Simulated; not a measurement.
Input (MP2/6-31G* with LANL2DZ past Ar): The .json file joins the Basis Set Exchange's 6-31G* for atoms up to Ar and LANL2DZ past it.

Input for the program:
```yaml
crystal:
  periodic: [false, false, false]
  atoms:
    - {symbol: Cl, position_ang: [-0.54221995, -1.76617131, 0.01326095]}
    - {symbol: Ge, position_ang: [0.51640954, 0.00111244, -0.00070279]}
    - {symbol: Cl, position_ang: [-0.54985823, 1.76381879, -0.01177471]}
    - {symbol: H, position_ang: [2.04022379, 0.00439500, -0.00277659]}
basis:
  gaussian:
    orbitals: 6-31Gs+LANL2DZ.json
total_charge: 1
magnetization: {spin_polarized: false}
correlation: {method: mp2, electrons: outside_noble_gas}
relax: {f_tol: 0.003, max_steps: 120}
```

From the last part of the output:

```
10 core orbitals not correlated
reference -25113.47289028 eV, -922.9031061945 hartree; 9, 9 occupied and 29, 29 virtual orbitals, 543 factors
densities: 0.07 GiB planned
second order -8.23358650 eV of doubles, -0.00000000 eV of singles
the calculation of the forces begins
mean field evaluation 16: about -25113.4729 eV, gradient 6.8e-7 eV
relax step   1: F+E_penalty+E_count = -25121.70647678 eV  Δ(F+E_penalty+E_count) = +0.000e0 eV  max|allowed force component| = 4.324e-1 eV/Å  Δτ_max = 0.0000 Å  (49 SCF iters, accepted)
these checks for a lower state are left out or cut short: starts, cluster_reference, orbital_swaps, neighbouring_geometries, increment
integrals: 0.01 GiB planned
543 factors; integrals over basis functions are off by at most 2.3e-4 eV
mean field: 0.10 GiB planned
mean field -25113.46630810 eV, -922.9028643037 hartree, gradient 1.1e-6 eV, S^2 0.000000; 0 other end points of the search recorded, 0 dependent functions left out
10 core orbitals not correlated
reference -25113.46630810 eV, -922.9028643037 hartree; 9, 9 occupied and 29, 29 virtual orbitals, 543 factors
densities: 0.07 GiB planned
second order -8.25059938 eV of doubles, -0.00000000 eV of singles
the calculation of the forces begins
relax step   2: F+E_penalty+E_count = -25121.71690747 eV  Δ(F+E_penalty+E_count) = -1.043e-2 eV  max|allowed force component| = 8.046e-2 eV/Å  Δτ_max = 0.0294 Å  (48 SCF iters, accepted)
these checks for a lower state are left out or cut short: starts, cluster_reference, orbital_swaps, neighbouring_geometries, increment
integrals: 0.01 GiB planned
543 factors; integrals over basis functions are off by at most 2.3e-4 eV
mean field: 0.10 GiB planned
mean field evaluation 32: about -25113.4690 eV, gradient 6.6e-4 eV
mean field -25113.46897326 eV, -922.9029622468 hartree, gradient 1.2e-6 eV, S^2 0.000000; 0 other end points of the search recorded, 0 dependent functions left out
10 core orbitals not correlated
reference -25113.46897326 eV, -922.9029622468 hartree; 9, 9 occupied and 29, 29 virtual orbitals, 543 factors
densities: 0.07 GiB planned
second order -8.24839490 eV of doubles, -0.00000000 eV of singles
the calculation of the forces begins
relax step   3: F+E_penalty+E_count = -25121.71736817 eV  Δ(F+E_penalty+E_count) = -4.607e-4 eV  max|allowed force component| = 8.502e-3 eV/Å  Δτ_max = 0.0074 Å  (50 SCF iters, accepted)
these checks for a lower state are left out or cut short: starts, cluster_reference, orbital_swaps, neighbouring_geometries, increment
integrals: 0.01 GiB planned
543 factors; integrals over basis functions are off by at most 2.3e-4 eV
mean field: 0.10 GiB planned
mean field -25113.46937014 eV, -922.9029768317 hartree, gradient 2.8e-6 eV, S^2 0.000000; 0 other end points of the search recorded, 0 dependent functions left out
10 core orbitals not correlated
reference -25113.46937014 eV, -922.9029768317 hartree; 9, 9 occupied and 29, 29 virtual orbitals, 543 factors
densities: 0.07 GiB planned
second order -8.24799292 eV of doubles, -0.00000000 eV of singles
the calculation of the forces begins
relax step   4: F+E_penalty+E_count = -25121.71736306 eV  Δ(F+E_penalty+E_count) = +5.104e-6 eV  max|allowed force component| = 1.105e-2 eV/Å  Δτ_max = 0.0007 Å  (36 SCF iters, rejected (line search))
these checks for a lower state are left out or cut short: starts, cluster_reference, orbital_swaps, neighbouring_geometries, increment
integrals: 0.01 GiB planned
543 factors; integrals over basis functions are off by at most 2.3e-4 eV
mean field: 0.10 GiB planned
mean field -25113.46911751 eV, -922.9029675478 hartree, gradient 9.3e-7 eV, S^2 0.000000; 0 other end points of the search recorded, 0 dependent functions left out
10 core orbitals not correlated
reference -25113.46911751 eV, -922.9029675478 hartree; 9, 9 occupied and 29, 29 virtual orbitals, 543 factors
densities: 0.07 GiB planned
second order -8.24825254 eV of doubles, -0.00000000 eV of singles
the calculation of the forces begins
relax step   5: F+E_penalty+E_count = -25121.71737005 eV  Δ(F+E_penalty+E_count) = -1.886e-6 eV  max|allowed force component| = 1.975e-4 eV/Å  Δτ_max = 0.0002 Å  (35 SCF iters, accepted)
these checks for a lower state are left out or cut short: cluster_reference
integrals: 0.01 GiB planned
543 factors; integrals over basis functions are off by at most 2.3e-4 eV
mean field: 0.10 GiB planned
mean field evaluation 64: about -25113.4417 eV, gradient 1.4e0 eV
mean field -25113.46911751 eV, -922.9029675478 hartree, gradient 9.3e-7 eV, S^2 0.000000; 1 other end points of the search recorded, 0 dependent functions left out
10 core orbitals not correlated
reference -25113.46911751 eV, -922.9029675478 hartree; 9, 9 occupied and 29, 29 virtual orbitals, 543 factors
densities: 0.07 GiB planned
second order -8.24825254 eV of doubles, -0.00000000 eV of singles
the calculation of the forces begins
Total energy: -25121.71737005 eV, -923.2060852378 hartree
Atom 0 at    -0.545980    -1.788360     0.013423 Å, force     0.000005     0.000000    -0.000000 eV/Å
Atom 1 at     0.518762     0.001118    -0.000706 Å, force    -0.000198    -0.000000     0.000000 eV/Å
Atom 2 at    -0.553714     1.785992    -0.011927 Å, force     0.000005    -0.000000    -0.000000 eV/Å
Atom 3 at     2.045487     0.004406    -0.002784 Å, force     0.000188     0.000000    -0.000000 eV/Å
Dipole moment:     0.561753     0.001210    -0.000765 e Å
Checks for a lower state left out: cluster_reference
```

The dipole moment of an ion depends on the origin.
